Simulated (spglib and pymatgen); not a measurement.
**Pr2Ti2S2O5: one structure**

An unreduced description of a crystal follows.

```
Pr2Ti2S2O5
1.0
    0.00000     3.88886     0.00000
    3.88886     0.00000     0.00000
   -1.94443     1.94443   -11.70738
O Pr S Ti
5 2 2 2
Direct
  0.31300   0.55392   0.70981
  0.21696   0.14996   0.90189
  0.62092   0.24600   0.09397
  0.81300   0.05392   0.70981
  0.12092   0.74600   0.09397
  0.88266   0.48426   0.57049
  0.55126   0.81566   0.23329
  0.01366   0.35326   0.30849
  0.42026   0.94666   0.49529
  0.29432   0.07260   0.74717
  0.13960   0.22732   0.05661
```

Determine the space group and list the independent atoms.

Tetragonal, point group 4/mmm, Pearson symbol tI22; the primitive cell holds 11 atoms. Sites, in one of the equivalent choices of origin:

Space group I4/mmm (No. 139); a = b = 3.8889 Å, c = 23.4148 Å, α = β = γ = 90.00°

| atom | site | symmetry | x | y | z |
|---|---|---|---|---|---|
| Pr | 4e | 4mm | 0.0000 | 0.0000 | 0.3343 |
| Ti | 4e | 4mm | 0.0000 | 0.0000 | 0.0774 |
| S | 4e | 4mm | 0.0000 | 0.0000 | 0.2033 |
| O | 8g | 2mm. | 0.0000 | 0.5000 | 0.0960 |
| O | 2a | 4/mmm | 0.0000 | 0.0000 | 0.0000 |

The structure is the DFT-relaxed one (GGA, GGA+U or r2SCAN) of Materials Project entry mp-552963. By spglib and pymatgen, symprec 0.01 Å.
